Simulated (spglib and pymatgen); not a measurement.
# Rb₂WSe₄: a form to analyse

Space group Pnma (No. 62); a = 10.1725 Å, b = 7.3379 Å, c = 12.9832 Å, α = β = γ = 90.00°

| atom | site | symmetry | x | y | z |
|---|---|---|---|---|---|
| Rb | 4c | .m. | 0.4532 | 0.2500 | 0.1604 |
| Rb | 4c | .m. | 0.1591 | 0.2500 | 0.8868 |
| W | 4c | .m. | 0.2499 | 0.7500 | 0.0703 |
| Se | 8d | 1 | 0.1499 | 0.0051 | 0.1397 |
| Se | 4c | .m. | 0.0265 | 0.2500 | 0.6110 |
| Se | 4c | .m. | 0.2815 | 0.2500 | 0.3932 |

Problem. With the formal charges Rb +1, W +6, Se -2, give the electrostatic site potentials and the Ewald energy per formula unit.

Solution. Ewald energy -218.49 eV per Rb2WSe4 (-21081 kJ/mol). Potentials: Rb (4c at 0.453, 0.250, 0.160) -9.59 V, Rb (4c at 0.159, 0.250, 0.887) -7.54 V, W (4c) -43.93 V, Se (8d) 19.01 V, Se (4c at 0.027, 0.250, 0.611) 20.91 V, Se (4c at 0.282, 0.250, 0.393) 19.21 V (zero of potential: the cell average). This is the point-charge term alone, without repulsion, polarisation or covalency.

Coordinates from mp-1192856 of the Materials Project (computed, not measured). Analysis: spglib and pymatgen, 0.01 Å.
